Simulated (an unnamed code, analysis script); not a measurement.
# Free-standing triangular Os monolayer, spacing 2.603 Å: magnetic anisotropy by several levels, part 2 of 2

Wanted: the easy axis, the anisotropy energy and the orbital moments of a free-standing triangular Os monolayer, spacing 2.603 Å, with the cost of each level.

unnamed code; PBE, PAW set soft_1.

So far, largest orbital moment of the d or f shell (μB): step 4 (moments along the normal, mesh 16×16×1) 0.0464; step 5 (direction in plane, along a) 0.0944; step 6 (direction in plane, across a) 0.0944.

## Step 7: Moments along the normal, mesh 24×24×1

Level of this step: unnamed-code DFT on spinors with self-consistent spin-orbit coupling, moments typed along an axis; PBE, PAW set soft_1; PAW set soft_1 (unnamed code).

The anisotropy is a small difference of large sums over k, so the mesh is changed to 24×24×1.

input.yaml

```yaml
crystal:
  lattice:
    - [2.603, 0.0, 0.0]
    - [-1.3015, 2.254264, 0.0]
    - [0.0, 0.0, 14.0]
  atoms:
    - { symbol: Os, position: [0.0, 0.0, 0.5], spin: 0.48, spin_axis: [0.0, 0.0, 1.0] }
kpoints:
  mp_grid: { grid: [24, 24, 1] }
hamiltonian:
  xc: pbe
  pseudopotentials: { kind: paw_fr, paw: { folder: soft_1 } }
scf:
  occupations: { method: fermi_dirac, width: 0.1 }
  max_iter: 120
  convergence: { dr2_threshold: 1.0e-08 }
  lower_state_search: "off"
basis:
  ecutwfc: 420.0
magnetization:
  noncollinear: true
  spin_orbit: true
output:
  hubbard: { sites: [{ species: Os, l: d }] }
```

Run with:

```console
dft run input.yaml --threads 1 --pin off --max-ram 2048MiB --backend cpu --events-out ev --progress --plain --runs-dir out
```

Numbers of over 12 decimals in the logs are rounded to 6 here.

Log:

```text
[...]
Crystal: 1 atoms, lattice volume = 82.150 Å³
Basis set: ecut = 420 eV, 1637 PW (Γ)
Bands: 24, of which v1, the nominal top of the filled ones, is band 16 counted from 1 (15 counted from 0)
Symmetry: 12 space group operations + 12 with time reversal
[...]
k-points: 61 of 576 (time reversal used)
Projection manifold: j_resolved (fully-relativistic pseudo-atomic orbitals)
[...]
k-point 1: bands = [... 12 lower, -2.8801, -2.6011, -2.1053, -1.9445, -0.0802, 0.1534, 1.0569, 1.3560, ... 4 higher]
  k-point 2: bands = [... 12 lower, -2.9293, -2.5162, -2.0219, -1.8611, -0.5913, -0.3585, 1.0882, 1.4006, ... 4 higher]
  k-point 60: bands = [... 12 lower, -2.9249, -2.8998, -2.4985, -2.3025, -0.5528, 0.2592, 7.5338, 7.7485, ... 4 higher]
--- Occupation matrices: 1 shell (Löwdin-built; ε = 2.00e-2, provisional) ---
  Os0 d_5D: site group D6h (6/mmm)
[...]
[key lines of the parts left out:]
SCF converged after 28 iterations
Magnetization: |M| = 0.5296 μB,  M = (-0.0000, +0.0000, +0.5296) μB
Free energy (F): -11412.947667 eV
Fermi energy:    -0.490485 eV
```

Wall time 1.8 min (1 thread of Arm Neoverse V1, shared host); peak memory 0.52 GiB.

It ends ferromagnetic, with 0.402 μB on the largest site. The orbital moment of Os no. 1 has a size of 0.040 μB.

Between step 4 and this run (k-mesh 24×24×1) the value for the largest orbital moment of the d or f shell moves from 0.0464 μB to 0.0397 μB (-14 %).

## Step 8: Force theorem on 24×24×1

The force theorem adds spin–orbit coupling to the states of one collinear run, with charge and longitudinal magnetisation frozen, and gives all directions at once.

input.yaml, the sections that differ from step 7:

```yaml
crystal:
  lattice:
    - [2.603, 0.0, 0.0]
    - [-1.3015, 2.254264, 0.0]
    - [0.0, 0.0, 14.0]
  atoms:
    - { symbol: Os, position: [0.0, 0.0, 0.5], spin: 0.48 }
magnetization:
  spin_polarized: true
hamiltonian:
  xc: pbe
  pseudopotentials: { kind: paw, paw: { folder: soft_1 } }
output:
  eigenstates:
    nscf_kmesh: { grid: [24, 24, 1] }
    top_band: c37
    magnetocrystalline_anisotropy:
      directions:
        - [0, 0, 1]
        - [1.0, 0.0, 0.0]
        - [0.0, 1.0, 0.0]
        - [0.707107, 0.0, 0.707107]
checkpoint:
  read: start
# kpoints, scf, basis: as in step 7
```

Log:

```text
Warning: checkpoint.read: spin seed differs: saved <digest>, current <digest>; the loaded state replaces the seed-built initial guess (but the starting_ns of a DFT+U solve that opens without the state's occupation matrices), so the run may converge into the producing seed's basin, or, where the symmetry group that follows from this deck's starting moments and starting_ns does not hold the saved magnetisation, lose th [...]
[...]
Crystal: 1 atoms, lattice volume = 82.150 Å³
Basis set: ecut = 420 eV, 1637 PW (Γ)
Bands: 13, of which v1, the nominal top of the filled ones, is band 8 counted from 1 (7 counted from 0)
Symmetry: 24 space group operations
[...]
k-points: 61 of 576
[...]
SCF iter   1: F=—  HF=-11383.529989 eV  |F-HF|=—  |Δ(HF+E_count)|=         —  Δρ=1.38e-6 (↑1.38e-6 ↓1.33e-6)  dr2=3.51e-9  dr2_m=4.56e-10  M=0.644 μB ∫|m|=0.645 μB  β_m=0.30  ethr=6.04e-7  ⟨swp⟩=4.3  Hψ=15230  notcnv=0
eigensolver tolerance schedule: the retry pair's looser diagonalisation over-reported the residual by 27489.17 of it (diagonalisation noise at an unbounded share of the residual, at the tolerance the schedule requests for it); recorded, not acted on — ethr = c·dr2/N_el stays at c = 1.0e-1
[...]
SCF iter   2: F=—  HF=-11383.529991 eV  |F-HF|=—  |Δ(HF+E_count)|=   2.55e-6  Δρ=5.76e-7 (↑4.46e-7 ↓5.76e-7)  dr2=1.58e-10  dr2_m=1.41e-10  M=0.644 μB ∫|m|=0.645 μB  β_m=0.33  ethr=2.20e-11  ⟨swp⟩=8.3  Hψ=7971  notcnv=0
SCF iter   3: F=-11383.529991 eV  HF=-11383.529991 eV  |F-HF|=8.77e-10  |Δ(HF+E_count)|=  5.55e-10  Δρ=4.23e-7 (↑3.23e-7 ↓4.23e-7)  dr2=6.89e-11  dr2_m=8.25e-11  M=0.644 μB ∫|m|=0.645 μB  ethr=1.00e-12  ⟨swp⟩=1.0  Hψ=4864  notcnv=0
SCF 1 converged in 3 iterations: F = -11383.529991 eV  dr2 = 6.89e-11
[...]
NSCF: frozen V_eff on 61 k-points
Magnetocrystalline anisotropy: 0 of 61 k-points coupled
Magnetocrystalline anisotropy: 61 of 61 k-points coupled
WARN: output.eigenstates.magnetocrystalline_anisotropy: its error can be most of it. The directions' energies differ by 8.32e-3 eV, and taking the induced magnetisation to first order in the spin–orbit coupling leaves an estimated error of 5.25e-3 eV. Compare self-consistent runs with magnetization.spin_orbit
SCF converged after 3 iterations
Magnetization: 0.6438 μB (8.3219 up, 7.6781 down)
Absolute magnetization: 0.6448 μB (∫|ρ↑−ρ↓|, with the PAW one-centre terms)
[...]
Per-site moments (μB) at R_I (Å): [(0.482748, 1.073737)]
Free energy (F): -11383.529991 eV
[...]
Internal energy: -11383.480061 eV  (E = F + TS)
E sigma→0 (E₀):  -11383.505026 eV
Entropy (-TS):   -0.049930 eV (-49.930 meV/atom)
Fermi energy:    -0.479644 eV
[...]
--- Band table (eV; the first three rows and the last of 122) ---
  k-point 0 ↑: bands = [... 4 lower, -8.3903, -3.2953, -2.5717, -2.5717, 0.2152, 1.0908, 1.0908, 4.9627, ... 1 higher]
  k-point 1 ↑: bands = [... 4 lower, -8.2972, -3.2641, -2.6355, -2.4995, -0.0852, 1.0693, 1.3666, 5.0119, ... 1 higher]
  k-point 2 ↑: bands = [... 4 lower, -8.0248, -3.1729, -2.8092, -2.2843, -0.6267, 1.0068, 1.8443, 5.1593, ... 1 higher]
  k-point 60 ↓: bands = [... 4 lower, -2.8555, -2.8555, -2.6463, -2.6463, 0.2790, 7.7720, 9.9162, 9.9162, ... 1 higher]
```

Elapsed: 67 s, on 1 thread; peak memory 0.41 GiB.

magnetocrystalline_anisotropy.tsv:

```text
# direction_x	direction_y	direction_z	energy_mev	energy_tetrahedra_mev	beyond_first_order_mev	atom_0_mev	spread_mev	spread_tetrahedra_mev	orbital_0_along_direction_mub
# format = dft-magnetocrystalline-anisotropy/3
# nscf_kmesh_grid = 24 24 1
# nscf_kmesh_shift = 0 0 0
# n_bands = 45
# occupation_method = fermi_dirac
# smearing_width_ev = 0.1
# xc_rung = gga
# a1_ang = 2.603 0 0
# a2_ang = -1.3015 2.25426 0
# a3_ang = 0 0 14
# atom = 0 Os 0 0 0.5
# kernel_functional = own
# kernel_scale = 1.23263
# goldstone_residual = 0.0452712
# bands_end_over_fermi_ev = 32.8649
# easy_direction_run = 0
# easy_direction_tetrahedra = 0
0	0	1	0	0	5.24501	0	0	0	0.0429503
1	0	0	8.31797	9.07359	2.12259	8.26413	2.79273	3.69874	0.10173
0	1	0	8.27398	9.40671	2.0754	8.18517	2.84604	3.83809	0.101071
0.707107	0	0.707107	4.03793	4.75211	3.72709	4.06159	1.24829	1.90688	0.0724719
```

## Step 9: Force theorem on 31×31×1

The anisotropy is a small difference of large sums over k, so the mesh is changed to 31×31×1.

Changes to input.yaml since step 8:

```diff
@@ -10,3 +10,3 @@
 kpoints:
-  mp_grid: { grid: [24, 24, 1] }
+  mp_grid: { grid: [31, 31, 1] }
 hamiltonian:
@@ -23,3 +23,3 @@
   eigenstates:
-    nscf_kmesh: { grid: [24, 24, 1] }
+    nscf_kmesh: { grid: [31, 31, 1] }
     top_band: c37
```

Log:

```text
[...]
Crystal: 1 atoms, lattice volume = 82.150 Å³
Basis set: ecut = 420 eV, 1637 PW (Γ)
Bands: 13, of which v1, the nominal top of the filled ones, is band 8 counted from 1 (7 counted from 0)
Symmetry: 24 space group operations
[...]
k-points: 96 of 961
[...]
k-point 0 ↑: bands = [... 4 lower, -8.3976, -3.2915, -2.5736, -2.5736, 0.2141, 1.0946, 1.0946, 4.9638, ... 1 higher]
  k-point 1 ↑: bands = [... 4 lower, -8.3417, -3.2728, -2.6122, -2.5302, 0.0184, 1.0817, 1.2753, 4.9932, ... 1 higher]
  k-point 2 ↑: bands = [... 4 lower, -8.1762, -3.2173, -2.7217, -2.4007, -0.3717, 1.0436, 1.6241, 5.0816, ... 1 higher]
  k-point 95 ↓: bands = [... 4 lower, -3.0965, -2.8141, -2.6353, -2.4662, 0.2761, 7.7814, 9.5196, 10.3374, ... 1 higher]
[key lines of the parts left out:]
SCF converged after 7 iterations
Magnetization: 0.6428 μB (8.3214 up, 7.6786 down)
Free energy (F): -11383.527580 eV
Fermi energy:    -0.474697 eV
```

It took 85 s on 1 thread; peak memory 0.5 GiB.

magnetocrystalline_anisotropy.tsv:

```text
# direction_x	direction_y	direction_z	energy_mev	energy_tetrahedra_mev	beyond_first_order_mev	atom_0_mev	spread_mev	spread_tetrahedra_mev	orbital_0_along_direction_mub
# format = dft-magnetocrystalline-anisotropy/3
# nscf_kmesh_grid = 31 31 1
# nscf_kmesh_shift = 0 0 0
# n_bands = 45
# occupation_method = fermi_dirac
# smearing_width_ev = 0.1
# xc_rung = gga
# a1_ang = 2.603 0 0
# a2_ang = -1.3015 2.25426 0
# a3_ang = 0 0 14
# atom = 0 Os 0 0 0.5
# kernel_functional = own
# kernel_scale = 1.23307
# goldstone_residual = 0.044903
# bands_end_over_fermi_ev = 32.8085
# easy_direction_run = 0
# easy_direction_tetrahedra = 0
0	0	1	0	0	5.39435	0	0	0	0.0429819
1	0	0	8.31539	9.87356	2.19181	8.16233	0.438046	2.20882	0.100832
0	1	0	8.28098	9.90194	2.1454	8.10183	0.409151	1.35132	0.100222
0.707107	0	0.707107	4.02581	4.82774	3.83456	3.99507	0.265665	1.40244	0.0718059
```

Against step 8 (now k-mesh 31×31×1 and other dense mesh), the free energy moves by +2.4 meV an atom.

## Step 10: Moments along the normal, mesh 31×31×1

The anisotropy is a small difference of large sums over k, so the mesh is changed to 31×31×1.

input.yaml, the sections that differ from step 9:

```yaml
crystal:
  lattice:
    - [2.603, 0.0, 0.0]
    - [-1.3015, 2.254264, 0.0]
    - [0.0, 0.0, 14.0]
  atoms:
    - { symbol: Os, position: [0.0, 0.0, 0.5], spin: 0.48, spin_axis: [0.0, 0.0, 1.0] }
hamiltonian:
  xc: pbe
  pseudopotentials: { kind: paw_fr, paw: { folder: soft_1 } }
magnetization:
  noncollinear: true
  spin_orbit: true
output:
  hubbard: { sites: [{ species: Os, l: d }] }
# kpoints, scf, basis: as in step 9
# checkpoint: removed
```

Log:

```text
[...]
Crystal: 1 atoms, lattice volume = 82.150 Å³
Basis set: ecut = 420 eV, 1637 PW (Γ)
Bands: 24, of which v1, the nominal top of the filled ones, is band 16 counted from 1 (15 counted from 0)
Symmetry: 12 space group operations + 12 with time reversal
[...]
k-points: 96 of 961 (time reversal used)
Projection manifold: j_resolved (fully-relativistic pseudo-atomic orbitals)
[...]
k-point 1: bands = [... 12 lower, -2.8665, -2.6063, -2.1073, -1.9373, 0.0148, 0.2540, 1.0262, 1.3308, ... 4 higher]
  k-point 2: bands = [... 12 lower, -2.8844, -2.5544, -2.0728, -1.9031, -0.3531, -0.1096, 1.0919, 1.4062, ... 4 higher]
  k-point 95: bands = [... 12 lower, -2.8817, -2.8532, -2.4225, -2.2373, -0.5598, 0.2638, 7.5466, 7.7709, ... 4 higher]
--- Occupation matrices: 1 shell (Löwdin-built; ε = 2.00e-2, provisional) ---
  Os0 d_5D: site group D6h (6/mmm)
[...]
[key lines of the parts left out:]
SCF converged after 28 iterations
Magnetization: |M| = 0.5475 μB,  M = (+0.0000, -0.0000, +0.5475) μB
Free energy (F): -11412.945099 eV
Fermi energy:    -0.492275 eV
```

It took 2.7 min on 1 thread; peak memory 0.61 GiB.

It ends ferromagnetic, with 0.413 μB on the largest site. The orbital moment of Os no. 1 has a size of 0.039 μB.

For the largest orbital moment of the d or f shell, step 4 gave 0.0464 μB; this run, with k-mesh 31×31×1, gives 0.0390 μB (-16 %).

## Step 11: Moments along the normal, mesh 41×41×1

The anisotropy is a small difference of large sums over k, so the mesh is changed to 41×41×1.

Changes to input.yaml since step 10:

```diff
@@ -8,3 +8,3 @@
 kpoints:
-  mp_grid: { grid: [31, 31, 1] }
+  mp_grid: { grid: [41, 41, 1] }
 hamiltonian:
```

Log:

```text
[...]
Crystal: 1 atoms, lattice volume = 82.150 Å³
Basis set: ecut = 420 eV, 1637 PW (Γ)
Bands: 24, of which v1, the nominal top of the filled ones, is band 16 counted from 1 (15 counted from 0)
Symmetry: 12 space group operations + 12 with time reversal
[...]
k-points: 161 of 1681 (time reversal used)
Projection manifold: j_resolved (fully-relativistic pseudo-atomic orbitals)
[...]
k-point 1: bands = [... 12 lower, -2.8679, -2.6172, -2.1080, -1.9413, 0.0879, 0.3197, 0.9981, 1.2995, ... 4 higher]
  k-point 2: bands = [... 12 lower, -2.8730, -2.5873, -2.0949, -1.9284, -0.1611, 0.0772, 1.0739, 1.3793, ... 4 higher]
  k-point 160: bands = [... 12 lower, -2.8846, -2.8662, -2.4445, -2.2605, -0.5566, 0.2612, 7.5459, 7.7659, ... 4 higher]
--- Occupation matrices: 1 shell (Löwdin-built; ε = 2.00e-2, provisional) ---
  Os0 d_5D: site group D6h (6/mmm)
[...]
[key lines of the parts left out:]
SCF converged after 29 iterations
Magnetization: |M| = 0.5388 μB,  M = (+0.0000, -0.0000, +0.5388) μB
Free energy (F): -11412.946022 eV
Fermi energy:    -0.493423 eV
```

Run time: 4.7 min. Hardware: 1 thread; peak memory 0.79 GiB.

It ends ferromagnetic, with 0.409 μB on the largest site. The orbital moment of Os no. 1 has a size of 0.041 μB.

The spin–orbit runs not shown (10) differ from those above in the direction alone.

## Step 12: Analysis

Moments typed tilted by 45 degrees turned away from that direction in at least one run, so that direction is left out.

Directions (Cartesian, up to a sign that does not matter): normal = (0, 0, 1); in plane, along a = (1, 0, 0); in plane, across a = (0, 1, 0).

Energies by direction:

```csv
method,basis,mesh,smearing (eV),E normal (meV/cell),"E in plane, along a (meV/cell)","E in plane, across a (meV/cell)",cost of the runs that converged (core minutes)
self-consistent,PAW set soft_1,16x16x1,0.1,0,6.826,6.825,6.386
self-consistent,PAW set soft_1,24x24x1,0.1,0,5.917,5.917,15.49
force theorem,PAW set soft_1,24x24x1,0.1,0,8.318,8.274,1.113
force theorem,PAW set soft_1,31x31x1,0.1,0,8.315,8.281,1.424
self-consistent,PAW set soft_1,31x31x1,0.1,0,6.022,6.021,22.16
self-consistent,PAW set soft_1,41x41x1,0.1,0,5.882,5.882,37.52
```

Atoms are numbered from 1 in the order of the input (the log counts from 0); those that repeat these sizes, with either sign, are left out. Spin and orbital moments of the d and f shells:

```csv
method,basis,mesh,direction,atom,shell spin along it (μB),orbital moment along it (μB)
self-consistent,PAW set soft_1,16x16x1,normal,Os no. 1,0.4998,0.0464
self-consistent,PAW set soft_1,16x16x1,"in plane, along a",Os no. 1,0.2621,0.0944
self-consistent,PAW set soft_1,16x16x1,"in plane, across a",Os no. 1,0.2622,0.0944
self-consistent,PAW set soft_1,24x24x1,normal,Os no. 1,0.4843,0.0397
self-consistent,PAW set soft_1,24x24x1,"in plane, along a",Os no. 1,0.1753,0.0662
self-consistent,PAW set soft_1,24x24x1,"in plane, across a",Os no. 1,0.1755,0.0663
self-consistent,PAW set soft_1,31x31x1,normal,Os no. 1,0.4959,0.039
self-consistent,PAW set soft_1,31x31x1,"in plane, along a",Os no. 1,0.1376,0.0525
self-consistent,PAW set soft_1,31x31x1,"in plane, across a",Os no. 1,0.1377,0.0526
self-consistent,PAW set soft_1,41x41x1,normal,Os no. 1,0.4912,0.0405
self-consistent,PAW set soft_1,41x41x1,"in plane, along a",Os no. 1,0.1417,0.0539
self-consistent,PAW set soft_1,41x41x1,"in plane, across a",Os no. 1,0.1418,0.054
```

## Step 13: Summary of results

| Quantity | Value |
| --- | --- |
| easy direction among those tried, spin–orbit part | normal |
| hardest less easiest direction, mesh 41x41x1 | 5.88 meV a cell of 1 atom |
| orbital moment of Os no. 1 along its axis, moments normal | 0.0405 μB |

In words: The easy direction among those tried is normal, by 5.88 meV a cell against the hardest one tried, on the mesh 41x41x1. All levels agree on the spin–orbit part's easy direction. E(in plane, along a) − E(normal) runs from 5.88 to 8.32 meV over the levels, while their cost spans 1.1 to 38 core minutes. The size of the anisotropy is not settled between the levels. These are free energies at a smearing of 0.1 eV; extrapolated to zero smearing, E(in plane, along a) − E(normal) on the finest mesh is 9.17 meV in place of 5.88. The two directions in the plane give one energy. The program marks its force-theorem result as in doubt. The spin moment itself changes with the direction, from 0.117 to 0.409 μB, so a frozen potential, as in the force theorem, is a poor guide. On Os no. 1 the orbital moment's part along the typed axis, for moments normal, is parallel to the spin, 8.2 % of it. Magnetic dipole terms are not in these energies. Point dipoles of the size of the site spins add -0.0042 meV for «in plane, along a» and -0.0042 meV for «in plane, across a» against «normal», which leaves the lowest direction as it is. All of this holds for the ferromagnetic order, the only one run; whether the real compound orders so is not tested. Energies are free energies at a smearing of 0.1 eV, and with partly filled levels differences shift, at times strongly, as the smearing goes to zero. The cell was taken as built, with atoms unrelaxed. In doubt: the program's search for lower states was switched off, so a lower magnetic state than those reached may exist.

[Logs and program files are shortened in this print: banners, set-up blocks, solver, clock and traceback lines can be left out without a mark of their own.]

[Logs are printed without paths, hosts, clocks, repeated set-up lines and the standing remarks that a program may print on its own settings, such as how far it seeks lower states.]

[Hosts, paths, dates, database ids (printed as entryN), source tags and the programs' standing remarks are cut or masked in the printed files.]
